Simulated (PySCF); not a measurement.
Gas-phase reaction: HCl + CH₂Cl₂ ⇌ CH₃Cl + 2 Cl

Energies from PySCF, thermal terms from the rigid-rotor harmonic-oscillator model, ideal gas at 1 bar. 'Table' is the NASA 1993 thermochemical table (part measured, part estimated). † marks an energy on the PBE0/def2-TZVP geometry and frequencies; other levels use their own. MP2 freezes the core. 6-31G* has spherical d functions here. Open shells (unrestricted): Cl (multiplicity 2, electronic degeneracy 6); the rest are closed-shell singlets. Spin-orbit splitting is ignored; it lowers the true energy and changes the entropy of Cl. B3LYP is the form with VWN-RPA correlation. MP2 isn't extrapolated to the basis-set limit; its ΔH°(298 K) is 312.3 kJ in def2-SVP and 361.3 kJ in def2-TZVPP. The harmonic model lacks anharmonicity and excited electronic states, which grow with temperature; levels with a mode under 35 cm⁻¹ are left out.

```json
[
 {"level": "table", "ΔH°(298 K), kJ": "348.3", "minus table": "-", "ΔG°(1400 K), kJ": "193.1"},
 {"level": "B3LYP/6-31G*", "ΔH°(298 K), kJ": "298.9", "minus table": "-49.4", "ΔG°(1400 K), kJ": "139.2"},
 {"level": "BLYP/def2-TZVP†", "ΔH°(298 K), kJ": "326.8", "minus table": "-21.5", "ΔG°(1400 K), kJ": "166.1"},
 {"level": "HF/6-31G*", "ΔH°(298 K), kJ": "152.1", "minus table": "-196.2", "ΔG°(1400 K), kJ": "-10.3"},
 {"level": "MP2/def2-SVP†", "ΔH°(298 K), kJ": "312.3", "minus table": "-36.0", "ΔG°(1400 K), kJ": "151.6"},
 {"level": "PBE0/def2-QZVP†", "ΔH°(298 K), kJ": "351.5", "minus table": "3.2", "ΔG°(1400 K), kJ": "190.7"},
 {"level": "PBE0/def2-SVP†", "ΔH°(298 K), kJ": "336.7", "minus table": "-11.6", "ΔG°(1400 K), kJ": "175.9"},
 {"level": "PBE0/def2-TZVP", "ΔH°(298 K), kJ": "348.9", "minus table": "0.6", "ΔG°(1400 K), kJ": "188.2"},
 {"level": "ωB97X-V/def2-TZVP†", "ΔH°(298 K), kJ": "348.0", "minus table": "-0.3", "ΔG°(1400 K), kJ": "187.3"}
]
```
